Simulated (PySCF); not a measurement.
Gas-phase reaction: 2 GaCl2 + HCl → GaCl3 + GaHCl2

Method: PySCF energies (xtb for GFN2) plus ideal-gas RRHO corrections (1 bar). † marks an energy on the PBE0/def2-TZVP geometry and frequencies; other levels use their own. CCSD(T) freezes the core. 6-31G* has spherical d functions here. Open shells (unrestricted): GaCl2 (multiplicity 2); the rest are closed-shell singlets. GFN2 has no spin-polarisation term. B3LYP is the form with VWN-RPA correlation. Ga: all electrons, no relativistic terms. GaCl2, GaHCl2: computed as isolated molecules; such fragments, hydroxides, amides, oligomers or adducts are transient or little studied in the gas. CCSD(T) isn't extrapolated to the basis-set limit; its ΔH°(298 K) is -323.1 kJ in def2-SVP and -317.8 kJ in def2-TZVPP. The harmonic model lacks anharmonicity and excited electronic states, which grow with temperature; levels with a mode under 35 cm⁻¹ are left out. Soft modes under 120 cm⁻¹ make the harmonic entropy rough for GaCl2.

```tsv
level	ΔE electronic, kJ	ΔH°(298 K), kJ	ΔS°(298 K), J/K	ΔG°(1400 K), kJ
B3LYP/6-31G*	-271	-269	-167	-44
BLYP/def2-TZVP†	-252	-249	-166	-26
CCSD(T)/def2-SVP†	-325	-323	-166	-100
CCSD(T)/def2-TZVPP†	-320	-318	-166	-94
GFN2-xTB	-302	-300	-168	-75
HF/def2-TZVP†	-256	-254	-166	-31
PBE0/def2-QZVP†	-290	-288	-166	-64
PBE0/def2-TZVP	-294	-292	-166	-68
ωB97X-V/def2-TZVP†	-328	-326	-166	-102
```
ΔH° is lowest at ωB97X-V/def2-TZVP† and highest at BLYP/def2-TZVP†. No reference value is set beside these.
